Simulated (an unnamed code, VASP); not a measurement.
# Cross-check of Be2SnCl between VASP and the unnamed code, part 2 of 2

Wanted: the spread between two codes on one cell, functional and k mesh. The cell is invented: other elements were put on sites of a known structure type. It may not be a known or stable phase. The cell is taken from a series of VASP runs on this material, whose earlier steps may have relaxed, scaled or displaced it; both programs get it as it stands.

VASP 6.6.1 and the unnamed code.

So far: The starting structure; the unnamed code: band structure, r2SCAN; VASP: band structure, r2SCAN; Comparison.

## Step 5: VASP: single point, r2SCAN

Level of this step: r2SCAN; plane waves and PAW (Be, Sn_d, Cl); invented cell (VASP).

A single point gives forces, pressure and levels at one fixed geometry, so differences don't come from the geometry; what else differs is listed under the comparison.

INCAR

```
SYSTEM = Be2SnCl
PREC = Accurate
ENCUT = 400
EDIFF = 1E-06
NELM = 100
ISMEAR = -5
SIGMA = 0.05
LREAL = .FALSE.
ALGO = Normal
METAGGA = R2SCAN
LASPH = .TRUE.
NBANDS = 26
LORBIT = 11
LWAVE = .FALSE.
LCHARG = .FALSE.
KPAR = 2
NEDOS = 2001
```

POSCAR

```
Be2SnCl
1.0
    1.7418442810      1.0056542674      6.5586800451
   -1.7418442810      1.0056542674      6.5586800451
    0.0000000000     -2.0113085246      6.5586800450
Be Sn Cl
2 1 1
Direct
    0.2464858878      0.2464858878      0.2464858878
    0.7535141122      0.7535141122      0.7535141122
    0.5000000000      0.5000000000      0.5000000000
    0.0000000000      0.0000000000      0.0000000000
```

KPOINTS

```
Automatic mesh
0
Gamma
11 11 11
0 0 0
```

The projector-augmented-wave data sets are Be, Sn_d and Cl (PBE family, release 64).

The run is started by

```sh
> mpirun -np 2 vasp_std
```

Numbers of over 12 decimals in the logs are rounded to 6 here.

The program printed:

```text
[banner, memory and clock lines left out]
running    2 mpi-ranks, on    1 nodes
[...]
[... a notice as in an earlier step ...]

 LDA part: xc-table for (None), standard interpolation
 POSCAR, INCAR and KPOINTS ok, starting setup
[...]
entering main loop
       N       E                     dE             d eps       ncg     rms          rms(c)
DAV:   1     0.136624032000E+03    0.13662E+03   -0.96654E+03  8192   0.964E+02
DAV:   2    -0.218058861971E+02   -0.15843E+03   -0.14748E+03  7962   0.299E+02
DAV:   3    -0.423032744106E+02   -0.20497E+02   -0.20139E+02  9692   0.877E+01
DAV:   4    -0.429558375075E+02   -0.65256E+00   -0.65144E+00  9014   0.167E+01
[...]
DAV:  12    -0.382440091687E+02   -0.88848E-05   -0.15228E-05  9060   0.247E-02    0.729E-03
DAV:  13    -0.382440012581E+02    0.79105E-05   -0.33584E-06  9824   0.160E-02    0.125E-03
DAV:  14    -0.382440018350E+02   -0.57683E-06   -0.23186E-07  4702   0.269E-03
   1 F= -.38244002E+02 E0= -.38244002E+02  d E =0.000000E+00
|                                                                             |
|           W    W    AA    RRRRR   N    N  II  N    N   GGGG   !!!           |
|           W    W   A  A   R    R  NN   N  II  NN   N  G    G  !!!           |
|           W    W  A    A  R    R  N N  N  II  N N  N  G       !!!           |
|           W WW W  AAAAAA  RRRRR   N  N N  II  N  N N  G  GGG   !            |
|           WW  WW  A    A  R   R   N   NN  II  N   NN  G    G                |
|           W    W  A    A  R    R  N    N  II  N    N   GGGG   !!!           |
|                                                                             |
|     Tetrahedron method does not include variations of the Fermi             |
|     occupations, so forces and stress will be inaccurate. We suggest        |
|     using a different smearing scheme ISMEAR = 1 or 2 for metals in         |
|     relaxations.                                                            |
|                                                                             |
```

Parts of OUTCAR (step 5):

```text
  Total        0.2153599      0.2153599     -0.3324988      0.0000000     -0.0000000      0.0000000
  in kB        5.0055259      5.0055259     -7.7281395      0.0000000     -0.0000000      0.0000000
  external PRESSURE =       0.7609707 kB  Pullay stress =       0.0000000 kB

 POSITION                                       TOTAL-FORCE (eV/Angst)
 -----------------------------------------------------------------------------------
      0.00000      0.00000      4.84987         0.000000     -0.000000     -0.069785
      0.00000      0.00000     14.82617         0.000000      0.000000      0.069785
      0.00000      0.00000      9.83802         0.000000      0.000000      0.000000
      0.00000      0.00000      0.00000         0.000000      0.000000     -0.000000
 -----------------------------------------------------------------------------------
    total drift:                                0.000000      0.000000     -0.000000

  FREE ENERGIE OF THE ION-ELECTRON SYSTEM (eV)
  ---------------------------------------------------
  free  energy   TOTEN  =       -38.2440018350 eV

  energy  without entropy=      -38.2440018350  energy(sigma->0) =      -38.24400183

[... 1 part as in an earlier step ...]

[... 2 further parts left out ...]
[key lines of the parts left out:]
E-fermi :   6.8923
```

The run ends at a pressure of 0.08 GPa, with forces up to 0.070 eV/Å.

## Step 6: unnamed code: single point, r2SCAN

The same cell, functional, mesh and smearing now go to the unnamed code, which takes its cutoff from its data sets.

The cell is taken from a series of VASP runs on this material, whose earlier steps may have relaxed, scaled or displaced it; both programs get it as it stands.

input.yaml

```yaml
crystal:
  lattice:
    - [1.741844281, 1.0056542674, 6.5586800451]
    - [-1.741844281, 1.0056542674, 6.5586800451]
    - [0.0, -2.0113085246, 6.558680045]
  atoms:
    - { symbol: Be, position: [0.2464858878, 0.2464858878, 0.2464858878] }
    - { symbol: Be, position: [0.7535141122, 0.7535141122, 0.7535141122] }
    - { symbol: Sn, position: [0.5, 0.5, 0.5] }
    - { symbol: Cl, position: [0.0, 0.0, 0.0] }
hamiltonian:
  xc: r2scan
  pseudopotentials: { kind: paw }
kpoints:
  mp_grid: { grid: [11, 11, 11] }
scf:
  occupations: { method: tetrahedron }
output:
  forces: true
  stress: true
```

The run is started by

```sh
> dft run input.yaml --threads 2 --pin off --max-ram 4608MiB --backend cpu --events-out ev --progress --plain --runs-dir out
```

The program printed:

```text
Warning: output.forces, output.stress, relax.cell or npt_langevin: where a Kohn–Sham band that disperses or a degenerate level is filled in part under the method tetrahedron, the forces or the stress that this run publishes need not agree with its energy (scf.occupations.method in the input reference, under Limitations); prefer a smearing scheme for the forces or the stress
[...]
--- Band table (eV; the first three rows and the last of 146) ---
  k-point 0: bands = [... 9 lower, 3.8091, 5.5515, 8.7705, 12.1937, 12.1937, 12.4247, 12.4247, 14.0230]
  k-point 1: bands = [... 9 lower, 3.7417, 5.5882, 9.1110, 10.8493, 11.4148, 12.5758, 12.9607, 13.6886]
  k-point 2: bands = [... 9 lower, 3.5691, 5.6656, 8.8787, 9.8001, 10.4867, 12.0814, 12.5094, 13.2831]
  k-point 145: bands = [... 9 lower, 3.7394, 3.8373, 10.7372, 11.0581, 11.5012, 11.8940, 12.8430, 12.9360]
[key lines of the parts left out:]
SCF converged after 8 iterations
Free energy (F): -7307.633075 eV
Fermi energy:    8.660989 eV
P = ⅓ Tr σ = 0.0977 GPa (0.977 kbar)
```

The job ended after 12 s (2 threads of Arm Neoverse V1, shared host; peak memory 0.64 GiB).

The run ends at a pressure of 0.10 GPa, with forces up to 0.063 eV/Å.

## Step 7: Side by side

Both answers:

```
      quantity  unnamed  VASP  difference
pressure (GPa)    0.10  0.08       +0.02
```

Forces (eV/Å; atoms numbered as in POSCAR):

```
atom       unnamed x, y, z          VASP x, y, z
 Be1  0.000, 0.000, -0.063  0.000, 0.000, -0.070
 Be2   0.000, 0.000, 0.063   0.000, 0.000, 0.070
 Sn3   0.000, 0.000, 0.000   0.000, 0.000, 0.000
 Cl4   0.000, 0.000, 0.000   0.000, 0.000, 0.000
```

The forces differ by 2.9 meV/Å r.m.s., which is 10.4 % of the r.m.s. force of 0.03 eV/Å (both taken over all components). The unnamed code's pressure holds a Pulay correction of 0.01 GPa; VASP's holds none.

## Step 8: unnamed code: electric field gradients, r2SCAN

Field gradients test the density near the nuclei, where the PAW reconstruction matters most.

The cell is taken from a series of VASP runs on this material, whose earlier steps may have relaxed, scaled or displaced it; both programs get it as it stands.

Edit input.yaml of step 6 so:

```diff
@@ -14,5 +14,6 @@
 kpoints:
-  mp_grid: { grid: [11, 11, 11] }
+  mp_grid: { grid: [8, 8, 8] }
 scf:
-  occupations: { method: tetrahedron }
+  occupations: { method: fermi_dirac, width: 0.05 }
+  n_extra_bands: 5
 output:
@@ -20 +21,3 @@
   stress: true
+  eigenvalues: true
+  efg: {}
```

The program printed:

```text
[...]
Sn: output.efg is read without spin–orbit coupling, which moves field gradients at and beside such atoms by some per cent and up to a factor of two; PAW files take it under magnetization.noncollinear and magnetization.spin_orbit
[...]
Crystal: 4 atoms, lattice volume = 68.933 Å³
[...]
k-point 0: bands = [... 9 lower, 3.7979, 5.5527, 8.7635, 12.1996, 12.1996, 12.4218, 12.4218, 14.0162, ... 1 higher]
  k-point 1: bands = [... 9 lower, 3.6749, 5.6179, 9.3530, 10.1437, 11.0668, 12.4296, 13.1150, 13.3041, ... 1 higher]
  k-point 2: bands = [... 9 lower, 3.3998, 5.6655, 7.4058, 9.8725, 10.1210, 11.2082, 12.1899, 13.3470, ... 1 higher]
  k-point 64: bands = [... 9 lower, 3.7975, 3.7975, 10.5437, 11.7208, 11.7208, 12.3203, 13.4532, 13.4532, ... 1 higher]
[key lines of the parts left out:]
SCF converged after 8 iterations
Free energy (F): -7307.636783 eV
Fermi energy:    8.547701 eV
P = ⅓ Tr σ = -0.0378 GPa (-0.378 kbar)
```

Run time: 7.2 s. Hardware: 2 threads; peak memory 0.59 GiB.

The run ends at a pressure of -0.04 GPa, with forces up to 0.13 eV/Å.

## Step 9: VASP: electric field gradients, r2SCAN

The same cell, functional, mesh and smearing now go to VASP, with its own data sets and cutoff.

INCAR

```
SYSTEM = Be2SnCl
PREC = Accurate
ENCUT = 400
EDIFF = 1E-07
NELM = 100
ISMEAR = -1
SIGMA = 0.05
LREAL = .FALSE.
ALGO = Normal
METAGGA = R2SCAN
LASPH = .TRUE.
NBANDS = 18
LORBIT = 11
LWAVE = .FALSE.
LCHARG = .FALSE.
KPAR = 2
LEFG = .TRUE.
```

POSCAR is that of step 5.

KPOINTS

```
Automatic mesh
0
Gamma
8 8 8
0 0 0
```

The run is started by

```sh
> mpirun -np 2 vasp_std
```

The program printed:

```text
[... set-up lines as in an earlier step ...]
 entering main loop
       N       E                     dE             d eps       ncg     rms          rms(c)
DAV:   1     0.126068470872E+03    0.12607E+03   -0.10520E+04  2366   0.140E+03
DAV:   2    -0.252501055571E+02   -0.15132E+03   -0.14675E+03  2466   0.338E+02
DAV:   3    -0.424602582615E+02   -0.17210E+02   -0.16853E+02  2980   0.107E+02
DAV:   4    -0.429877329245E+02   -0.52747E+00   -0.52620E+00  2830   0.198E+01
[...]
DAV:  13    -0.382478078551E+02    0.14508E-05   -0.47788E-06  3246   0.266E-02    0.379E-03
DAV:  14    -0.382478076103E+02    0.24482E-06   -0.14942E-06  3032   0.123E-02    0.191E-03
DAV:  15    -0.382478076290E+02   -0.18650E-07   -0.10721E-07  1484   0.312E-03
ion   1
     0.0000000     0.0000000     0.0000000    -1.0247639     0.0000000     0.0000000
     0.0000242     0.0000000     0.0000000    -1.0247639     0.0000000     0.0000000
     0.0000333     0.0000000     0.0000000    -1.0247639     0.0000000     0.0000000
     0.0000459     0.0000000     0.0000000    -1.0247639     0.0000000     0.0000000
[...]
0.0000000    -0.0000000     0.0000035   132.5546948    -0.0000000     0.0000032
     0.0000571    -0.0000000     0.0000035   132.5233405    -0.0000000     0.0000032
     0.0000787    -0.0000000     0.0000035   132.5064101    -0.0000000     0.0000032
     0.0001083    -0.0000000     0.0000035   132.4793207    -0.0000000     0.0000032
     0.0001492    -0.0000000     0.0000035   132.4361519    -0.0000000     0.0000032

ion   4
     0.0000000    -0.0000000     0.0000001    -0.3021812     0.0000000     0.0000001
     0.0000382    -0.0000000     0.0000001    -0.3021812     0.0000000     0.0000001
     0.0000526    -0.0000000     0.0000001    -0.3021812     0.0000000     0.0000001
     0.0000724    -0.0000000     0.0000001    -0.3021812     0.0000000     0.0000001
     0.0000997    -0.0000000     0.0000001    -0.3021812     0.0000000     0.0000001

     0.0000000    -0.0000000     0.0000008    -5.6173883     0.0000000     0.0000007
     0.0000382    -0.0000000     0.0000008    -5.6173681     0.0000000     0.0000007
     0.0000526    -0.0000000     0.0000008    -5.6173559     0.0000000     0.0000007
     0.0000724    -0.0000000     0.0000008    -5.6173355     0.0000000     0.0000007
     0.0000997    -0.0000000     0.0000008    -5.6173021     0.0000000     0.0000007

   1 F= -.38247808E+02 E0= -.38242063E+02  d E =-.114900E-01
```

From OUTCAR (step 9):

```text
  Total        0.1704351      0.1704351     -0.4203597      0.0000000     -0.0000000      0.0000000
  in kB        3.9613574      3.9613573     -9.7702556      0.0000000     -0.0000000      0.0000000
  external PRESSURE =      -0.6158470 kB  Pullay stress =       0.0000000 kB

 POSITION                                       TOTAL-FORCE (eV/Angst)
 -----------------------------------------------------------------------------------
      0.00000      0.00000      4.84987         0.000000     -0.000000     -0.133312
      0.00000      0.00000     14.82617         0.000000      0.000000      0.133312
      0.00000      0.00000      9.83802         0.000000      0.000000      0.000000
      0.00000      0.00000      0.00000         0.000000      0.000000     -0.000000
 -----------------------------------------------------------------------------------
    total drift:                                0.000000      0.000000     -0.000000

  FREE ENERGIE OF THE ION-ELECTRON SYSTEM (eV)
  ---------------------------------------------------
  free  energy   TOTEN  =       -38.2478076290 eV

  energy  without entropy=      -38.2363176753  energy(sigma->0) =      -38.24206265

[... 1 part as in an earlier step ...]

[... 2 further parts left out ...]
[key lines of the parts left out:]
E-fermi :   6.7795
```

The atoms bear forces, and field gradients depend strongly on their positions.

## Step 10: Comparison

What differs besides the data sets and the points named for the pairs above, as far as they apply: the unnamed code adds the response of the frozen cores to the gradients, VASP leaves it out. Total energies have different zeros and are not compared.

Both answers:

```
         quantity  unnamed   VASP  difference
   pressure (GPa)   -0.04   -0.06       +0.02
Vzz at Be1 (V/Å²)     1.9     1.9         0.0
Vzz at Be2 (V/Å²)     1.9     1.9         0.0
Vzz at Sn3 (V/Å²)  -164.8  -166.1        +1.3
Vzz at Cl4 (V/Å²)     7.4     7.8        -0.5
```

Forces (eV/Å; atoms numbered as in POSCAR):

```
atom       unnamed x, y, z          VASP x, y, z
 Be1  0.000, 0.000, -0.126  0.000, 0.000, -0.133
 Be2   0.000, 0.000, 0.126   0.000, 0.000, 0.133
 Sn3   0.000, 0.000, 0.000   0.000, 0.000, 0.000
 Cl4   0.000, 0.000, 0.000   0.000, 0.000, 0.000
```

The forces differ by 3.2 meV/Å r.m.s., which is 5.9 % of the r.m.s. force of 0.05 eV/Å (both taken over all components). The unnamed code's pressure holds a Pulay correction of 0.01 GPa; VASP's holds none.

## Step 11: Summary of results

| Property | Result |
| --- | --- |
| r.m.s. difference of levels near the Fermi level (band structure, r2SCAN) | 4.1 meV |
| difference in pressure (single point, r2SCAN) | 0.022 GPa |
| difference in Vzz at Sn3 (electric field gradients, r2SCAN) | 1.3 V/Å² |

The r.m.s. difference of levels near the Fermi level is 4.1 meV (band structure, r2SCAN), within the 80 meV picked in this series as the mark of a large difference. How closely two codes agree says nothing of how well the functional describes the real material.

[Lines on the potential files, build, host, timing and source positions are cut from VASP's logs without a mark.]

[Logs are printed without paths, hosts, clocks, repeated set-up lines and the standing remarks that a program may print on its own settings, such as how far it seeks lower states.]

[Hosts, paths, dates, database ids (printed as entryN), source tags and the programs' standing remarks are cut or masked in the printed files.]
